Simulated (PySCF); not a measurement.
Gas-phase reaction: 2 SiF₃ + SiF₄ + Si₂H₅ = 5 SiHF₂

Energies from PySCF, thermal terms from the rigid-rotor harmonic-oscillator model, ideal gas at 1 bar. † marks an energy on the PBE0/def2-TZVP geometry and frequencies; other levels use their own. CCSD(T) freezes the core. Open shells (unrestricted): SiF₃ (multiplicity 2), Si₂H₅ (multiplicity 2), SiHF₂ (multiplicity 2); the rest are closed-shell singlets. Si₂H₅, SiHF₂: computed as isolated molecules; such fragments, hydroxides, amides, oligomers or adducts are transient or little studied in the gas. CCSD(T) isn't extrapolated to the basis-set limit; its ΔH°(298 K) is 428.9 kJ in def2-SVP and 439.7 kJ in def2-TZVPP. The harmonic model lacks anharmonicity and excited electronic states, which grow with temperature; levels with a mode under 35 cm⁻¹ are left out. Internal rotation in Si₂H₅ is treated as a harmonic vibration of one conformer, which makes the entropy rough.

```
level                ΔE electronic, kJ  ΔH°(298 K), kJ  ΔS°(298 K), J/K  ΔG°(1400 K), kJ
-------------------  -----------------  --------------  ---------------  ---------------
CCSD(T)/def2-SVP†                  437             429              219              140
CCSD(T)/def2-TZVPP†                448             440              219              151
PBE0/def2-QZVP†                    415             407              219              118
PBE0/def2-SVP†                     423             415              219              126
PBE0/def2-TZVP                     418             410              219              121
r2SCAN/def2-TZVP†                  420             412              219              123
```
ΔH° is lowest at PBE0/def2-QZVP† and highest at CCSD(T)/def2-TZVPP†. No reference value is set beside these.
